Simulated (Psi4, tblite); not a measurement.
Interaction energy at the lowest point of the other level's approach curve of weakly bound pairs, at GFN2-xTB and at SAPT0.

Values in kJ/mol, from Psi4 and tblite. Where two bases are given, the first is that of GFN2-xTB. SAPT0 is a level with its own limits. The orientations were chosen at GFN2-xTB, which favours that level's own wells.

```json
[
 {"system": "CC#N.S=C=S singlet", "basis": "— / jun-cc-pVDZ", "GFN2-xTB": "-8.7", "SAPT0": "-5.6", "GFN2-xTB − SAPT0": "-3.1"},
 {"system": "O[Si](O)(O)O.[CH3][Al]([CH3])[CH3] singlet", "basis": "— / jun-cc-pVDZ", "GFN2-xTB": "-78.3", "SAPT0": "-46.9", "GFN2-xTB − SAPT0": "-31.4"},
 {"system": "FB(F)F.FC(F)F singlet", "basis": "— / jun-cc-pVDZ", "GFN2-xTB": "-6.8", "SAPT0": "-5.6", "GFN2-xTB − SAPT0": "-1.2"},
 {"system": "CO.O=C=O singlet", "basis": "— / jun-cc-pVDZ", "GFN2-xTB": "-8.4", "SAPT0": "-8.1", "GFN2-xTB − SAPT0": "-0.3"},
 {"system": "CC.FF singlet", "basis": "— / jun-cc-pVDZ", "GFN2-xTB": "-1.9", "SAPT0": "-0.7", "GFN2-xTB − SAPT0": "-1.2"},
 {"system": "CCl.Cl singlet", "basis": "— / jun-cc-pVDZ", "GFN2-xTB": "-11.0", "SAPT0": "-10.4", "GFN2-xTB − SAPT0": "-0.6"},
 {"system": "O=CO.S=C=S singlet", "basis": "— / jun-cc-pVDZ", "GFN2-xTB": "-8.7", "SAPT0": "-6.5", "GFN2-xTB − SAPT0": "-2.2"},
 {"system": "Cl.Fc1c(F)c(F)c(F)c(F)c1F singlet", "basis": "— / jun-cc-pVDZ", "GFN2-xTB": "-12.9", "SAPT0": "-6.1", "GFN2-xTB − SAPT0": "-6.8"},
 {"system": "C=O.O=S=O singlet", "basis": "— / jun-cc-pVDZ", "GFN2-xTB": "-30.3", "SAPT0": "-19.8", "GFN2-xTB − SAPT0": "-10.4"},
 {"system": "C.CC#N singlet", "basis": "— / jun-cc-pVDZ", "GFN2-xTB": "-4.3", "SAPT0": "-2.6", "GFN2-xTB − SAPT0": "-1.7"},
 {"system": "[GeH4].[SiH4] singlet", "basis": "— / jun-cc-pVDZ", "GFN2-xTB": "-4.4", "SAPT0": "-0.8", "GFN2-xTB − SAPT0": "-3.6"},
 {"system": "BrBr.FB(F)F singlet", "basis": "— / jun-cc-pVDZ", "GFN2-xTB": "-5.1", "SAPT0": "-0.9", "GFN2-xTB − SAPT0": "-4.2"},
 {"system": "c1ccsc1.c1ccsc1 singlet", "basis": "— / jun-cc-pVDZ", "GFN2-xTB": "-15.6", "SAPT0": "-9.3", "GFN2-xTB − SAPT0": "-6.3"},
 {"system": "C=C.O[Si](O)(O)O singlet", "basis": "— / jun-cc-pVDZ", "GFN2-xTB": "-10.6", "SAPT0": "-12.0", "GFN2-xTB − SAPT0": "1.4"},
 {"system": "CC.ClB(Cl)Cl singlet", "basis": "— / jun-cc-pVDZ", "GFN2-xTB": "-7.3", "SAPT0": "-3.5", "GFN2-xTB − SAPT0": "-3.8"}
]
```

The mean difference from SAPT0 is -5.0 kJ/mol (median -3.1) and the mean absolute one 5.2 kJ/mol (median 3.1); GFN2-xTB lies above in 1 and below in 14 of 15 cases. It is closest for CO.O=C=O singlet (-0.3), CCl.Cl singlet (-0.6), FB(F)F.FC(F)F singlet (-1.2) and furthest off for O[Si](O)(O)O.[CH3][Al]([CH3])[CH3] singlet (-31.4), C=O.O=S=O singlet (-10.4), Cl.Fc1c(F)c(F)c(F)c(F)c1F singlet (-6.8).
